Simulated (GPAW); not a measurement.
# 1 ML Co on Au(001), 1 substrate layers: cost and accuracy of the plane-wave cutoff, part 2 of 2

Aim: see how far moments and order energies of 1 ML Co on Au(001), 1 substrate layers move with the plane-wave cutoff, and what each rung costs.

GPAW 26.7.0; PBE; plane waves with GPAW's PAW setups, scalar-relativistic.

So far, largest spin moment in the augmentation sphere (μB): step 2 (rung 1 (250 eV), start ferro +) 1.97; step 4 (rung 2 (325 eV), start ferro +) 1.97; step 5 (rung 2 (325 eV), start antiferro q=(0,1/2,0) +-) 1.95; step 6 (rung 3 (400 eV), start ferro +) 1.97; step 7 (rung 3 (400 eV), start antiferro q=(0,1/2,0) +-) 1.95.

### 8. Rung 4 (500 eV), start ferro +

Contents of order1.py:

```python
import json
import numpy as np
from ase import Atoms
from ase.parallel import paropen, parprint
from gpaw import GPAW

atoms = Atoms(['Au', 'Co'],
    cell=[[2.877925, 0.0, 0.0],
         [0.0, 2.877925, 0.0],
         [0.0, 0.0, 15.757639]],
    scaled_positions=[[0.0, 0.0, 0.444229],
         [0.5, 0.5, 0.555771]],
    pbc=True,
    magmoms=[0.0, 2.0])
atoms.calc = GPAW(mode={'name': 'pw', 'ecut': 500},
    xc='PBE',
    kpts={'size': (10, 10, 1), 'gamma': True},
    occupations={'name': 'fermi-dirac', 'width': 0.1},
    convergence={'density': 1e-05, 'energy': 1e-05},
    maxiter=200,
    symmetry={'tolerance': 1e-4},
    txt='order1.txt')
e = atoms.get_potential_energy(force_consistent=True)
res = {'free_energy': e, 'energy_sigma0': atoms.get_potential_energy(), 'fermi_energy': atoms.calc.get_fermi_level()}
res['moments'] = atoms.get_magnetic_moments().tolist()
res['total'] = atoms.get_magnetic_moment()
parprint('site moments (muB):', np.round(res['moments'], 3))
parprint(f"total moment: {res['total']:.3f} muB")
parprint(f'free energy: {e:.6f} eV')
atoms.calc.write('order1.gpw')
with paropen('results.json', 'w') as f:
    json.dump(res, f)
```

Started as:

```
$ OMP_NUM_THREADS=1 mpirun -n 2 gpaw python order1.py > order1.log
```

The program printed:

```text
site moments (muB): [0.029 1.977]
total moment: 2.007 muB
free energy: -9.230226 eV

--- order1.txt ---
Input parameters:
  mode=PW(ecut=500),
  convergence={'density': 1e-05, 'energy': 1e-05},
  kpts=MonkhorstPack(size=(10, 10, 1), gamma=True),
  maxiter=200,
  occupations=Occupations(name='fermi-dirac', width=0.1),
  symmetry=Symmetry(tolerance=0.0001),
  xc=XC(name='PBE')

Diagonalizing LCAO Hamiltonian
[...]
|          5 |        -4.094 |     1.000 |        -3.856 |     1.000 |
|          6 |        -4.059 |     1.000 |        -3.181 |     1.000 |
[...]
|         14 |         3.310 |     0.000 |         3.350 |     0.000 |
|         15 |         5.287 |     0.000 |         5.296 |     0.000 |
|         16 |         6.203 |     0.000 |         6.240 |     0.000 |
|         17 |         9.373 |     0.000 |         9.387 |     0.000 |

No gap
No difference between direct/indirect transitions

[key lines of the parts left out:]
Free energy:      -9.230226
Converged in 20 steps
dipole moment: (-9.900022, -9.900022, 0.014684)  # |e|*Ang
Fermi level: -1.435
```

Wall time 31 s (2 MPI ranks of Arm Neoverse V1, shared host); peak memory 0.45 GiB.

Read from the output:

| Quantity | Value |
| --- | --- |
| magnetization | 2.007 μB |
| final state | ferromagnetic |
| largest moment | 1.977 μB |

The largest moment is that of rung 3, at 1.2 times its CPU time.

### 9. Rung 4 (500 eV), start antiferro q=(0,1/2,0) +-

Contents of order2.py:

```python
import json
import numpy as np
from ase import Atoms
from ase.parallel import paropen, parprint
from gpaw import GPAW

atoms = Atoms(['Au', 'Au', 'Co', 'Co'],
    cell=[[2.877925, 0.0, 0.0],
         [0.0, 5.75585, 0.0],
         [0.0, 0.0, 15.757639]],
    scaled_positions=[[0.0, 0.0, 0.444229],
         [0.0, 0.5, 0.444229],
         [0.5, 0.25, 0.555771],
         [0.5, 0.75, 0.555771]],
    pbc=True,
    magmoms=[0.0, 0.0, 2.0, -2.0])
atoms.calc = GPAW(mode={'name': 'pw', 'ecut': 500},
    xc='PBE',
    kpts={'size': (10, 5, 1), 'gamma': True},
    occupations={'name': 'fermi-dirac', 'width': 0.1},
    convergence={'density': 1e-05, 'energy': 1e-05},
    maxiter=200,
    symmetry={'tolerance': 1e-4},
    txt='order2.txt')
e = atoms.get_potential_energy(force_consistent=True)
res = {'free_energy': e, 'energy_sigma0': atoms.get_potential_energy(), 'fermi_energy': atoms.calc.get_fermi_level()}
res['moments'] = atoms.get_magnetic_moments().tolist()
res['total'] = atoms.get_magnetic_moment()
parprint('site moments (muB):', np.round(res['moments'], 3))
parprint(f"total moment: {res['total']:.3f} muB")
parprint(f'free energy: {e:.6f} eV')
atoms.calc.write('order2.gpw')
with paropen('results.json', 'w') as f:
    json.dump(res, f)
```

Started as:

```
$ OMP_NUM_THREADS=1 mpirun -n 2 gpaw python order2.py > order2.log
```

The program printed:

```text
site moments (muB): [ 0.     0.     1.953 -1.953]
total moment: 0.000 muB
free energy: -18.226503 eV

--- order2.txt ---
Input parameters:
  mode=PW(ecut=500),
  convergence={'density': 1e-05, 'energy': 1e-05},
  kpts=MonkhorstPack(size=(10, 5, 1), gamma=True),
  maxiter=200,
  occupations=Occupations(name='fermi-dirac', width=0.1),
  symmetry=Symmetry(tolerance=0.0001),
  xc=XC(name='PBE')

[...]
|         14 |        -3.120 |     1.000 |        -3.120 |     1.000 |
|         15 |        -3.109 |     1.000 |        -3.110 |     1.000 |
[...]
|         24 |         0.344 |     0.000 |         0.344 |     0.000 |
|         25 |         1.556 |     0.000 |         1.556 |     0.000 |
|         26 |         1.946 |     0.000 |         1.946 |     0.000 |
|         27 |         3.193 |     0.000 |         3.193 |     0.000 |

No gap
No difference between direct/indirect transitions

[key lines of the parts left out:]
Free energy:     -18.226503
Converged in 33 steps
dipole moment: (-19.806025, -19.806040, 0.034771)  # |e|*Ang
Fermi level: -1.439
```

The job ended after 2.6 min (2 MPI ranks; peak memory 0.65 GiB; 5.2 min of CPU time).

This step gave:

| Property | Result |
| --- | --- |
| magnetization | 0 μB |
| final state | antiferromagnetic |
| largest moment | 1.953 μB |

This start lies +117.0 meV a seeded atom from the first, a change of -0.4 meV since rung 3; its largest moment is 1.95 μB.

### 10. Rung 5 (650 eV), start ferro +

order1.py is the script of step 8 with these lines changed:

```diff
@@ -14,3 +14,3 @@
     magmoms=[0.0, 2.0])
-atoms.calc = GPAW(mode={'name': 'pw', 'ecut': 500},
+atoms.calc = GPAW(mode={'name': 'pw', 'ecut': 650},
     xc='PBE',
```

Started as:

```
$ OMP_NUM_THREADS=1 mpirun -n 2 gpaw python order1.py > order1.log
```

The program printed:

```text
site moments (muB): [0.029 1.978]
total moment: 2.007 muB
free energy: -9.320638 eV

--- order1.txt ---
Input parameters:
  mode=PW(ecut=650),
  convergence={'density': 1e-05, 'energy': 1e-05},
  kpts=MonkhorstPack(size=(10, 10, 1), gamma=True),
  maxiter=200,
  occupations=Occupations(name='fermi-dirac', width=0.1),
  symmetry=Symmetry(tolerance=0.0001),
  xc=XC(name='PBE')

Diagonalizing LCAO Hamiltonian
[...]
|          5 |        -4.097 |     1.000 |        -3.856 |     1.000 |
|          6 |        -4.060 |     1.000 |        -3.182 |     1.000 |
[...]
|         14 |         3.313 |     0.000 |         3.351 |     0.000 |
|         15 |         5.288 |     0.000 |         5.295 |     0.000 |
|         16 |         6.208 |     0.000 |         6.243 |     0.000 |
|         17 |         9.375 |     0.000 |         9.388 |     0.000 |

No gap
No difference between direct/indirect transitions

[key lines of the parts left out:]
Free energy:      -9.320638
Converged in 20 steps
dipole moment: (-9.900360, -9.900360, 0.014652)  # |e|*Ang
Fermi level: -1.435
```

Run time: 59 s. Hardware: 2 MPI ranks; peak memory 0.53 GiB.

Numbers from this step:

```
magnetization  : 2.007 μB
final state    : ferromagnetic
largest moment : 1.978 μB
```

The largest moment is that of rung 4, at 1.9 times its CPU time.

### 11. Rung 5 (650 eV), start antiferro q=(0,1/2,0) +-

order2.py is the script of step 9 with these lines changed:

```diff
@@ -16,3 +16,3 @@
     magmoms=[0.0, 0.0, 2.0, -2.0])
-atoms.calc = GPAW(mode={'name': 'pw', 'ecut': 500},
+atoms.calc = GPAW(mode={'name': 'pw', 'ecut': 650},
     xc='PBE',
```

Started as:

```
$ OMP_NUM_THREADS=1 mpirun -n 2 gpaw python order2.py > order2.log
```

The program printed:

```text
site moments (muB): [ 0.     0.     1.953 -1.953]
total moment: 0.000 muB
free energy: -18.407108 eV

--- order2.txt ---
Input parameters:
  mode=PW(ecut=650),
  convergence={'density': 1e-05, 'energy': 1e-05},
  kpts=MonkhorstPack(size=(10, 5, 1), gamma=True),
  maxiter=200,
  occupations=Occupations(name='fermi-dirac', width=0.1),
  symmetry=Symmetry(tolerance=0.0001),
  xc=XC(name='PBE')

[...]
|         14 |        -3.120 |     1.000 |        -3.120 |     1.000 |
|         15 |        -3.112 |     1.000 |        -3.112 |     1.000 |
[...]
|         24 |         0.344 |     0.000 |         0.344 |     0.000 |
|         25 |         1.556 |     0.000 |         1.556 |     0.000 |
|         26 |         1.947 |     0.000 |         1.947 |     0.000 |
|         27 |         3.195 |     0.000 |         3.195 |     0.000 |

No gap
No difference between direct/indirect transitions

[key lines of the parts left out:]
Free energy:     -18.407108
Converged in 32 steps
dipole moment: (-19.806714, -19.806729, 0.034842)  # |e|*Ang
Fermi level: -1.439
```

It took 4.4 min on 2 MPI ranks; peak memory 0.84 GiB; 8.7 min of CPU time.

This step gave:

- magnetization: 0 μB
- final state: antiferromagnetic
- largest moment: 1.953 μB

This start lies +117.1 meV a seeded atom from the first, a change of +0.1 meV since rung 4; its largest moment is 1.95 μB.

### 12. Rung 6 (800 eV), start ferro +

order1.py is the script of step 10 with these lines changed:

```diff
@@ -14,3 +14,3 @@
     magmoms=[0.0, 2.0])
-atoms.calc = GPAW(mode={'name': 'pw', 'ecut': 650},
+atoms.calc = GPAW(mode={'name': 'pw', 'ecut': 800},
     xc='PBE',
```

Started as:

```
$ OMP_NUM_THREADS=1 mpirun -n 2 gpaw python order1.py > order1.log
```

The program printed:

```text
site moments (muB): [0.029 1.978]
total moment: 2.007 muB
free energy: -9.339380 eV

--- order1.txt ---
Input parameters:
  mode=PW(ecut=800),
  convergence={'density': 1e-05, 'energy': 1e-05},
  kpts=MonkhorstPack(size=(10, 10, 1), gamma=True),
  maxiter=200,
  occupations=Occupations(name='fermi-dirac', width=0.1),
  symmetry=Symmetry(tolerance=0.0001),
  xc=XC(name='PBE')

Diagonalizing LCAO Hamiltonian
[...]
|          5 |        -4.097 |     1.000 |        -3.856 |     1.000 |
|          6 |        -4.060 |     1.000 |        -3.181 |     1.000 |
[...]
|         14 |         3.311 |     0.000 |         3.350 |     0.000 |
|         15 |         5.290 |     0.000 |         5.297 |     0.000 |
|         16 |         6.208 |     0.000 |         6.243 |     0.000 |
|         17 |         9.374 |     0.000 |         9.388 |     0.000 |

No gap
No difference between direct/indirect transitions

[key lines of the parts left out:]
Free energy:      -9.339380
Converged in 20 steps
dipole moment: (-9.901984, -9.901984, 0.014607)  # |e|*Ang
Fermi level: -1.435
```

Elapsed: 61 s, on 2 MPI ranks; peak memory 0.57 GiB; 2 min of CPU time.

This step gave:

```yaml
magnetization: 2.007 μB
final_state: ferromagnetic
largest_moment: 1.978 μB
```

The largest moment is that of rung 5, at 1.0 times its CPU time.

### 13. Rung 6 (800 eV), start antiferro q=(0,1/2,0) +-

order2.py is the script of step 11 with these lines changed:

```diff
@@ -16,3 +16,3 @@
     magmoms=[0.0, 0.0, 2.0, -2.0])
-atoms.calc = GPAW(mode={'name': 'pw', 'ecut': 650},
+atoms.calc = GPAW(mode={'name': 'pw', 'ecut': 800},
     xc='PBE',
```

Started as:

```
$ OMP_NUM_THREADS=1 mpirun -n 2 gpaw python order2.py > order2.log
```

The program printed:

```text
site moments (muB): [ 0.     0.     1.953 -1.953]
total moment: 0.000 muB
free energy: -18.444729 eV

--- order2.txt ---
Input parameters:
  mode=PW(ecut=800),
  convergence={'density': 1e-05, 'energy': 1e-05},
  kpts=MonkhorstPack(size=(10, 5, 1), gamma=True),
  maxiter=200,
  occupations=Occupations(name='fermi-dirac', width=0.1),
  symmetry=Symmetry(tolerance=0.0001),
  xc=XC(name='PBE')

[...]
|         14 |        -3.119 |     1.000 |        -3.119 |     1.000 |
|         15 |        -3.112 |     1.000 |        -3.112 |     1.000 |
[...]
|         24 |         0.345 |     0.000 |         0.345 |     0.000 |
|         25 |         1.556 |     0.000 |         1.556 |     0.000 |
|         26 |         1.947 |     0.000 |         1.947 |     0.000 |
|         27 |         3.196 |     0.000 |         3.196 |     0.000 |

No gap
No difference between direct/indirect transitions

[key lines of the parts left out:]
Free energy:     -18.444729
Converged in 32 steps
dipole moment: (-19.809952, -19.809976, 0.034737)  # |e|*Ang
Fermi level: -1.439
```

Wall time 5 min (2 MPI ranks); peak memory 1.1 GiB.

Read from the output:

```yaml
magnetization: 0 μB
final_state: antiferromagnetic
largest_moment: 1.953 μB
```

This start lies +117.0 meV a seeded atom from the first, a change of -0.1 meV since rung 5; its largest moment is 1.95 μB.

### 14. The rungs together

Ladder, by row:

```csv
rung,cutoff (eV),state from the first start,state from the second start,second less first (meV a seeded atom),"moment, first (μB)","moment, second (μB)",CPU time (s)
1,250,ferromagnetic,antiferromagnetic,115.2,1.969,1.945,186
2,325,ferromagnetic,antiferromagnetic,118.1,1.973,1.949,202.6
3,400,ferromagnetic,antiferromagnetic,117.4,1.975,1.95,302.4
4,500,ferromagnetic,antiferromagnetic,117,1.977,1.953,375.3
5,650,ferromagnetic,antiferromagnetic,117.1,1.978,1.953,640.4
6,800,ferromagnetic,antiferromagnetic,117,1.978,1.953,723.1
```

### 15. Summary of results

* range of the moment in the table, first start: 1.97 to 1.98 μB
* range of CPU time: 3.1 min to 12 min
* range of the energy difference: 115 to 118 meV a seeded atom
* first rung from which all stay within 5.9 meV of the last: 1

From rung 1 on the result stays within 1.8 meV of the last rung, inside the margin of 5.9 meV set for it, at 26 % of the last rung's cost. The first start ends lower on every rung of the table; whether functional and cell give the true order is another question.

[Logs and program files are shortened in this print: banners, set-up blocks, solver, clock and traceback lines can be left out without a mark of their own.]

[Logs are printed without paths, hosts, clocks, repeated set-up lines and the standing remarks that a program may print on its own settings, such as how far it seeks lower states.]

[Hosts, paths, dates, database ids (printed as entryN), source tags and the programs' standing remarks are cut or masked in the printed files.]

[Where a cell is said to come from a database of computed structures, the database is the Materials Project.]
